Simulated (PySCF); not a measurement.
Gas-phase reaction: 2 Al(CH3)2Cl + 2 C3H4 (propyne) → AlH(CH3)2 + AlHCl2 + 2 C4H6 (butadiene)

Computed with PySCF and rigid-rotor harmonic-oscillator thermochemistry at 1 bar. † marks an energy on the PBE0/def2-TZVP geometry and frequencies; other levels use their own. All species are closed-shell singlets. B3LYP is the form with VWN-RPA correlation. Al(CH3)2Cl, AlH(CH3)2, AlHCl2: computed as isolated molecules; such fragments, hydroxides, amides, oligomers or adducts are transient or little studied in the gas.

PBE/def2-TZVP† gives ΔH°(298 K) = -15 kJ.

Problem. What do B3LYP/def2-TZVP†, PBE0/def2-TZVP, LDA/def2-TZVP† give?

Solution. B3LYP/def2-TZVP†: -16 kJ; PBE0/def2-TZVP: -10 kJ; LDA/def2-TZVP†: -21 kJ. For scale, ΔH°(298 K) is -15 kJ at this level, 6 kJ at ωB97M-V/def2-TZVP†, and runs from -34 to 26 kJ over the 19 levels computed.
